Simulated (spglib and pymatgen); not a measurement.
# Cs2YTlCl6 structure problem

```
CELL_PARAMETERS angstrom
      0.00000     5.74980     5.74980
      5.74980     0.00000     5.74980
      5.74980     5.74980     0.00000
ATOMIC_POSITIONS crystal
  Cs 0.75000 0.75000 0.75000
  Cs 0.25000 0.25000 0.25000
  Y  0.00000 0.00000 0.00000
  Tl 0.50000 0.50000 0.50000
  Cl 0.76993 0.23007 0.23007
  Cl 0.23007 0.76993 0.76993
  Cl 0.23007 0.76993 0.23007
  Cl 0.76993 0.23007 0.76993
  Cl 0.23007 0.23007 0.76993
  Cl 0.76993 0.76993 0.23007
```

Give the reciprocal lattice vectors (with 2π) and the volume of the Brillouin zone.

rows in 1/Å:
```
-0.5464   0.5464   0.5464
 0.5464  -0.5464   0.5464
 0.5464   0.5464  -0.5464
```

Zone volume 0.6525 Å⁻³.

How many irreducible k-points remain of a Γ-centred 6×6×6 mesh, with time reversal?

16 of 216.

Give a standard band path and its points in this reciprocal basis.

One answer among several that fit: the path of Hinuma et al. (seekpath, lattice type cF2): Γ–X, X–U, K–Γ, Γ–L, L–W, W–X.

```csv
point,k1,k2,k3
Γ,0.0000,0.0000,0.0000
X,0.5000,0.0000,0.5000
U,0.6250,0.2500,0.6250
K,0.3750,0.3750,0.7500
L,0.5000,0.5000,0.5000
W,0.5000,0.2500,0.7500
```

Coordinates from mp-1112103 of the Materials Project (computed, not measured). Analysis: spglib and pymatgen, 0.01 Å.
